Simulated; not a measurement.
We look at the energy of configuration A over configuration B. The value is E(A) − E(B).

Cell A: a slab of TaN (rock salt, Fm-3m) cut along (111), 37 atoms, hexagonal cell of 9.37 Å (76.0 Å²), symmetry P3m1 within 0.02 Å, 4.6 Å thick under 17 Å of vacuum, in-plane vectors held at the crystal's; planes from bottom to top: Ta9 | N9 | Ta9 | N9 | Co, its two faces unlike (dipole correction applied); added, foreign or displaced atoms, above the top plane: Co bound to 3 N at 2.01 Å; partly filled levels (a metallic host or states in the gap) with PBE; spin state with PBE: net moment 1.6 μB a cell, k-point mesh 3×3×1.
```yaml
crystal:
  lattice:
    - [9.37038, 0.00000, 0.00000]
    - [-4.68519, 8.11498, 0.00000]
    - [0.00000, 0.00000, 21.15191]
  atoms:
    - { symbol: Ta, position: [0.11158, 0.22245, 0.38149] }
    - { symbol: N, position: [0.00307, 0.99693, 0.44180] }
    - { symbol: Ta, position: [0.22280, 0.11052, 0.50985] }
    - { symbol: N, position: [0.11268, 0.22301, 0.54931] }
    - { symbol: Ta, position: [0.10905, 0.55143, 0.38336] }
    - { symbol: N, position: [0.00307, 0.33948, 0.44180] }
    - { symbol: Ta, position: [0.22280, 0.44560, 0.50985] }
    - { symbol: N, position: [0.11126, 0.55585, 0.54946] }
    - { symbol: Ta, position: [0.10905, 0.89095, 0.38336] }
    - { symbol: N, position: [0.99172, 0.66253, 0.44214] }
    - { symbol: Ta, position: [0.22222, 0.77778, 0.49642] }
    - { symbol: N, position: [0.11126, 0.88874, 0.54946] }
    - { symbol: Ta, position: [0.44197, 0.21727, 0.38012] }
    - { symbol: N, position: [0.33747, 0.00828, 0.44214] }
    - { symbol: Ta, position: [0.55440, 0.11052, 0.50985] }
    - { symbol: N, position: [0.44778, 0.22889, 0.55245] }
    - { symbol: Ta, position: [0.44197, 0.55803, 0.38012] }
    - { symbol: N, position: [0.32432, 0.32883, 0.43845] }
    - { symbol: Ta, position: [0.55556, 0.44444, 0.48604] }
    - { symbol: N, position: [0.44778, 0.55222, 0.55245] }
    - { symbol: Ta, position: [0.44857, 0.89095, 0.38336] }
    - { symbol: N, position: [0.33747, 0.66253, 0.44214] }
    - { symbol: Ta, position: [0.55440, 0.77720, 0.50985] }
    - { symbol: N, position: [0.44415, 0.88874, 0.54946] }
    - { symbol: Ta, position: [0.77755, 0.22245, 0.38149] }
    - { symbol: N, position: [0.66052, 0.99693, 0.44180] }
    - { symbol: Ta, position: [0.88889, 0.11111, 0.49686] }
    - { symbol: N, position: [0.77699, 0.22301, 0.54931] }
    - { symbol: Ta, position: [0.78273, 0.55803, 0.38012] }
    - { symbol: N, position: [0.67117, 0.32883, 0.43845] }
    - { symbol: Ta, position: [0.88948, 0.44560, 0.50985] }
    - { symbol: N, position: [0.77111, 0.55222, 0.55245] }
    - { symbol: Ta, position: [0.77755, 0.88842, 0.38149] }
    - { symbol: N, position: [0.67117, 0.67568, 0.43845] }
    - { symbol: Ta, position: [0.88948, 0.77720, 0.50985] }
    - { symbol: N, position: [0.77699, 0.88732, 0.54931] }
    - { symbol: Co, position: [0.55556, 0.44444, 0.59886] }
```

Cell B: a slab of TaN (rock salt, Fm-3m) cut along (111), 37 atoms, hexagonal cell of 9.37 Å (76.0 Å²), symmetry P3m1 within 0.02 Å, 4.2 Å thick under 16 Å of vacuum, in-plane vectors held at the crystal's; planes from bottom to top: Ta9 | N9 | Ta9 | N9 | Co, its two faces unlike (dipole correction applied); added, foreign or displaced atoms, above the top plane: Co bound to 3 N at 1.91 Å; partly filled levels (a metallic host or states in the gap) with PBE; spin state with PBE: net moment 0.9 μB a cell, k-point mesh 3×3×1.
```
CELL_PARAMETERS angstrom
      9.37038     0.00000     0.00000
     -4.68519     8.11498     0.00000
      0.00000     0.00000    20.61247
ATOMIC_POSITIONS crystal
  Ta 0.11077 0.22205 0.39042
  N  0.99749 0.99937 0.45227
  Ta 0.21983 0.10632 0.51290
  N  0.10789 0.22061 0.56833
  Ta 0.11012 0.55655 0.38975
  N  0.99749 0.33145 0.45227
  Ta 0.21983 0.44684 0.51290
  N  0.11071 0.55596 0.56230
  Ta 0.11012 0.88690 0.38975
  N  0.00000 0.66667 0.45200
  Ta 0.22252 0.77793 0.51857
  N  0.11071 0.88808 0.56230
  Ta 0.44461 0.22205 0.39042
  N  0.33522 0.99937 0.45227
  Ta 0.55243 0.11424 0.52261
  N  0.44606 0.22061 0.56833
  Ta 0.44461 0.55589 0.39042
  N  0.33333 0.33333 0.44945
  Ta 0.56034 0.44684 0.51290
  N  0.44606 0.55878 0.56833
  Ta 0.44518 0.88926 0.39145
  N  0.33522 0.66918 0.45227
  Ta 0.55243 0.77153 0.52261
  N  0.44328 0.88831 0.56385
  Ta 0.77741 0.22149 0.39145
  N  0.66667 0.00000 0.45438
  Ta 0.89514 0.11424 0.52261
  N  0.77836 0.22338 0.56385
  Ta 0.77977 0.55655 0.38975
  N  0.66730 0.33145 0.45227
  Ta 0.88874 0.44414 0.51857
  N  0.77859 0.55596 0.56230
  Ta 0.77741 0.88926 0.39145
  N  0.66730 0.66918 0.45227
  Ta 0.88874 0.77793 0.51857
  N  0.77836 0.88831 0.56385
  Co 0.33333 0.33333 0.59458
```

All numbers come from an electronic-structure code, plane waves with PAW, the program's default PAW set, cutoff 420 eV. The structures are at rest with PBE, within the held lattices. Neutral cells; Fermi-Dirac smearing of at most 0.05 eV in the solids, energies taken to zero width. Larger cells are relaxed from a start prepared with the learned potential CHGNet, on a coarser mesh till forces fall under 0.03 eV/Å, which some starts already meet. A dispersion term (D3(BJ), or D4 for r2SCAN) was computed beside these levels and is taken off wherever the name lacks it. Space groups of crystals are read within 0.01 Å. No zero-point or thermal terms. The structures are the rest points that the relaxations reached, not proven lowest. Spin-orbit coupling is left out. The d electrons get no Hubbard U. No search over spin orders was made beyond those shown. No correction for cell size. Cell A has symmetry P3m1 within 0.02 Å and got no random move, so less symmetric positions, which may lie lower, weren't tried. Cell B has symmetry P3m1 within 0.02 Å and got no random move, so less symmetric positions, which may lie lower, weren't tried.

### Question
Estimate the value that PBE returns for this input.

### Answer
0.55 eV for A less B, so B lies lower.
